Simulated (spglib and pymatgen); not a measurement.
```cif
data_C2Cr4Ge2
_chemical_formula_sum 'Cr4 Ge2 C2'
_space_group_name_H-M_alt 'P63/mmc'
_space_group_IT_number 194
_space_group_name_Hall '-P 6c 2c'
_cell_length_a 2.98202
_cell_length_b 2.98202
_cell_length_c 12.21743
_cell_angle_alpha 90.000
_cell_angle_beta 90.000
_cell_angle_gamma 120.000
loop_
_atom_site_label
_atom_site_type_symbol
_atom_site_symmetry_multiplicity
_atom_site_Wyckoff_symbol
_atom_site_fract_x
_atom_site_fract_y
_atom_site_fract_z
_atom_site_occupancy
Cr1 Cr 4 f 0.33333 0.66667 0.08878 1
Ge1 Ge 2 d 0.66667 0.33333 0.25000 1
C1 C 2 a 0.00000 0.00000 0.00000 1
```

Question: How many optical modes are there at Γ, of which symmetry, and which show in IR and Raman spectra?

Answer: Point group 6/mmm, 8 atoms in the primitive cell, 24 modes. Γ = A1g + 2B1g + E1g + 2E2g + 3A2u + 2B2u + 3E1u + 2E2u. Acoustic: A2u + E1u. IR active: 2A2u + 2E1u. Raman active: A1g + E1g + 2E2g. Silent: 2B1g + 2B2u + 2E2u. (Labels as in phonopy's character tables, standard setting.)

Structure: Materials Project mp-19821, relaxed with DFT. By spglib and pymatgen, symprec 0.01 Å.
